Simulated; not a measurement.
DFT, PBE, plane waves, its soft PAW files of 3 December: Al(111) slab of 4 layers, 1x1, O adatom, atoms displaced (Al4O), unrelaxed, 5 atoms. Basis and mesh were picked for this test and aren't claimed converged.

```json
{
 "cell": "2.86, 2.86, 28.61 Å; 90, 90, 60°",
 "distance_to_the_nearest_atom": "2.06 to 2.86 Å",
 "task": "single point",
 "k mesh": "10×10×1",
 "hamiltonian.xc": "pbe",
 "kind_of_files": "paw",
 "scf.occupations.method": "gaussian",
 "scf.occupations.width": "0.05 eV",
 "output.forces": "true",
 "binding of workers (--pin)": "off",
 "k-point pools (--kpoint-pools)": "1",
 "memory maximum (--max-ram)": "8GiB",
 "accuracy": "medium (default)",
 "basis.precision": "auto (default)",
 "basis.xc_grid": "2 (default)",
 "scf.eigensolver.kind": "auto (default)",
 "scf.convergence.dr2_threshold": "1e-07 (default)",
 "scf.lower_state_search": "light (default)",
 "k-points after symmetry": "52",
 "bands_at_the_start": "14",
 "electrons": "18",
 "plane waves at Γ": "3971",
 "cutoff (eV)": "420",
 "FFT grid": "20×20×192",
 "symmetry_operations": "1"
}
```

Settings of this run: scf.mixing.algorithm = broyden, scf.mixing.preconditioner = kerker, scf.algorithm = auto; 4 threads.

```
iteration  dr2 (eV)    Hψ
---------  --------  ----
1            3.85e1  6064
2            3.37e1  2652
3            1.85e1  2226
4            1.17e1  1151
5            1.53e0  1087
6           4.41e-1  1150
7           9.35e-1   713
8           2.23e-1   692
9            1.24e0   854
10          3.31e-1  1085
11          9.91e-2   771
12          6.87e-2   936
13          2.13e-2   983
14          1.18e-2   949
…                 …     …
23          1.83e-4   769
24          1.56e-4   782
25          2.19e-4   808
26          1.11e-4   797
27          2.68e-4   862
28          1.06e-4   800
29          1.42e-4   781
30          1.85e-4   760
…                 …     …
37          3.41e-6   759
38          2.40e-6   793
39          1.12e-6   711
40          1.40e-6   857
41          9.72e-7   776
42          1.74e-7   716
43          1.24e-7  1036
44          4.66e-8  2410
```

It converged after 44 SCF iterations.

Task: Which change of one setting makes this cycle converge in far fewer steps?

Result: One answer among several that fit: scf.mixing.preconditioner = auto (default) (14 SCF iterations) or scf.mixing.preconditioner = none (16 SCF iterations), all else kept. The other changes of this size gave: scf.mixing.q_tf = 0.5 1/Å (21); scf.mixing.algorithm = auto (default) (39); scf.mixing.q_tf = 1.5 1/Å (44). With more settings changed, the fewest of all runs of this system: scf.mixing.algorithm = auto (default), scf.mixing.preconditioner = auto (default), scf.algorithm = direct_min (8). In that run the program took: scf.mixing.preconditioner LDOS, scf.eigensolver.kind band_cg, --slots 4. The first change moves the result by: energy under 0.001 meV/atom, forces (largest component) 0.039 meV/Å. Counts are of single runs.

Keys are those of the program.
